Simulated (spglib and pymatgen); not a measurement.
Space group Cmcm (No. 63); a = 4.407 Å, b = 10.179 Å, c = 7.922 Å, α = β = γ = 90.00°

```
atom  site  symmetry       x       y       z
----  ----  --------  ------  ------  ------
Sm      4c       m2m  0.0000  0.5675  0.2500
In      8f       m..  0.0000  0.1453  0.5507
Rh      4c       m2m  0.0000  0.2849  0.2500
```

**Question.** Describe the stacking of atomic layers parallel to (010) and the surface mesh of an ideal cut.

**Answer.** Surface mesh 4.407 Å × 7.922 Å, angle 90.0°, area 34.91 Å². The stacking repeats (up to a lateral shift) every 5.089 Å. Layers (atoms within 0.1 Å grouped), per mesh:

```csv
layer,height (Å),atoms,gap to next (Å)
1,0.00,Sm,0.79
2,0.79,In2,0.71
3,1.50,Rh,0.71
4,2.21,Rh,0.71
5,2.92,In2,0.79
6,3.72,Sm,1.37
```

The structure is the DFT-relaxed one (GGA, GGA+U or r2SCAN) of Materials Project entry mp-20666. Analysis: spglib and pymatgen, 0.01 Å.
